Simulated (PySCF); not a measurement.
Gas-phase reaction: 5 CF₂ = 2 C₂F₅ + C

Method: PySCF energies plus ideal-gas RRHO corrections (1 bar). † marks an energy on the PBE0/def2-TZVP geometry and frequencies; other levels use their own. MP2 freezes the core. 6-31G* has spherical d functions here. Open shells (unrestricted): C₂F₅ (multiplicity 2), C (multiplicity 3, electronic degeneracy 9); the rest are closed-shell singlets. Spin-orbit splitting is ignored; it lowers the true energy and changes the entropy of C. B3LYP is the form with VWN-RPA correlation. C₂F₅: computed as isolated molecules; such fragments, hydroxides, amides, oligomers or adducts are transient or little studied in the gas. MP2 isn't extrapolated to the basis-set limit; its ΔH°(298 K) is -213.1 kJ in def2-SVP and -157.8 kJ in def2-TZVPP. The harmonic model lacks anharmonicity and excited electronic states, which grow with temperature; levels with a mode under 35 cm⁻¹ are left out. Internal rotation in C₂F₅ is treated as a harmonic vibration of one conformer, which makes the entropy rough.

ΔH° and ΔS° at 298 K: B3LYP/6-31G* -174 kJ, -360 J/K; HF/def2-TZVP† -286 kJ, -364 J/K; M06-2X/def2-TZVP† -145 kJ, -364 J/K; MP2/def2-SVP† -213 kJ, -364 J/K; PBE/def2-SVP -178 kJ, -359 J/K; PBE0/def2-TZVP -187 kJ, -364 J/K.

Question: With the heat capacities included, give log10 K (1 bar) at 1400, 1600, 1800, 2000, 2500 K from B3LYP/6-31G*, HF/def2-TZVP†, M06-2X/def2-TZVP†, MP2/def2-SVP†, PBE/def2-SVP, PBE0/def2-TZVP.

Answer: 
```json
[
 {"T (K)": "1400", "B3LYP/6-31G*": "-11.2", "HF/def2-TZVP†": "-7.2", "M06-2X/def2-TZVP†": "-12.5", "MP2/def2-SVP†": "-9.9", "PBE/def2-SVP": "-10.9", "PBE0/def2-TZVP": "-10.9"},
 {"T (K)": "1600", "B3LYP/6-31G*": "-11.8", "HF/def2-TZVP†": "-8.4", "M06-2X/def2-TZVP†": "-13.0", "MP2/def2-SVP†": "-10.7", "PBE/def2-SVP": "-11.6", "PBE0/def2-TZVP": "-11.6"},
 {"T (K)": "1800", "B3LYP/6-31G*": "-12.2", "HF/def2-TZVP†": "-9.2", "M06-2X/def2-TZVP†": "-13.3", "MP2/def2-SVP†": "-11.3", "PBE/def2-SVP": "-12.0", "PBE0/def2-TZVP": "-12.1"},
 {"T (K)": "2000", "B3LYP/6-31G*": "-12.6", "HF/def2-TZVP†": "-9.9", "M06-2X/def2-TZVP†": "-13.6", "MP2/def2-SVP†": "-11.8", "PBE/def2-SVP": "-12.4", "PBE0/def2-TZVP": "-12.5"},
 {"T (K)": "2500", "B3LYP/6-31G*": "-13.1", "HF/def2-TZVP†": "-11.0", "M06-2X/def2-TZVP†": "-13.9", "MP2/def2-SVP†": "-12.5", "PBE/def2-SVP": "-12.9", "PBE0/def2-TZVP": "-13.0"}
]
```
